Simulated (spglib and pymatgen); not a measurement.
Space group R-3, hexagonal axes (No. 148); a = 5.748 Å, b = 5.748 Å, c = 13.674 Å, α = 90.00°, β = 90.00°, γ = 120.00°

```
atom  site  symmetry       x       y       z
----  ----  --------  ------  ------  ------
La      6c        3.  0.0000  0.0000  0.2522
Mg      3b       -3.  0.0000  0.0000  0.5000
Mo      3a       -3.  0.0000  0.0000  0.0000
O      18f         1  0.0002  0.4132  0.2513
```

In the conventional cell, repeated periodically, the Mg atom at (0.0000, 0.0000, 0.5000) of the first cell is removed; no atom relaxes.

**Question.** Give the symmetry of the changed crystal and its independent sites.

**Answer.** Trigonal, point group -3 (order 6, from 6), Pearson symbol hP29. (No energy is implied.) Sites in one of the equivalent settings:

Space group P-3 (No. 147); a = 5.748 Å, b = 5.748 Å, c = 13.674 Å, α = 90.00°, β = 90.00°, γ = 120.00°

```json
[
 {"atom": "La", "site": "2d", "symmetry": "3..", "x": "0.6667", "y": "0.3333", "z": "0.0811"},
 {"atom": "La", "site": "2d", "symmetry": "3..", "x": "0.3333", "y": "0.6667", "z": "0.4145"},
 {"atom": "Mg", "site": "2d", "symmetry": "3..", "x": "0.3333", "y": "0.6667", "z": "0.1667"},
 {"atom": "Mo", "site": "1a", "symmetry": "-3..", "x": "0.0000", "y": "0.0000", "z": "0.0000"},
 {"atom": "O", "site": "6g", "symmetry": "1", "x": "0.0002", "y": "0.4132", "z": "0.2513"},
 {"atom": "O", "site": "6g", "symmetry": "1", "x": "0.2537", "y": "0.3336", "z": "0.0821"},
 {"atom": "La", "site": "2c", "symmetry": "3..", "x": "0.0000", "y": "0.0000", "z": "0.2522"},
 {"atom": "Mo", "site": "2d", "symmetry": "3..", "x": "0.6667", "y": "0.3333", "z": "0.3333"},
 {"atom": "O", "site": "6g", "symmetry": "1", "x": "0.0796", "y": "0.3331", "z": "0.5846"}
]
```

Coordinates from mp-1233115 of the Materials Project (computed, not measured). (spglib and pymatgen; tolerance 0.01 Å.)
